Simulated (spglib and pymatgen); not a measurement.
Space group P6₃/mmc (No. 194); a = b = 7.5001 Å, c = 5.8486 Å, α = β = 90.00°, γ = 120.00°

```
atom  site  symmetry       x       y       z
----  ----  --------  ------  ------  ------
Cs      2d      -6m2  0.6667  0.3333  0.2500
Fe      2a      -3m.  0.0000  0.0000  0.0000
Cl      6h       mm2  0.1546  0.3092  0.2500
```

Question: Expand the sites to the full conventional cell.

Answer: 10 atoms, in fractional coordinates:

| atom | x | y | z |
|---|---|---|---|
| Cs | 0.3333 | 0.6667 | 0.7500 |
| Cs | 0.6667 | 0.3333 | 0.2500 |
| Fe | 0.0000 | 0.0000 | 0.0000 |
| Fe | 0.0000 | 0.0000 | 0.5000 |
| Cl | 0.1546 | 0.3092 | 0.2500 |
| Cl | 0.1546 | 0.8454 | 0.2500 |
| Cl | 0.3092 | 0.1546 | 0.7500 |
| Cl | 0.6908 | 0.8454 | 0.2500 |
| Cl | 0.8454 | 0.1546 | 0.7500 |
| Cl | 0.8454 | 0.6908 | 0.7500 |

Structure: Materials Project mp-29400, relaxed with DFT. Analysis: spglib and pymatgen, 0.01 Å.
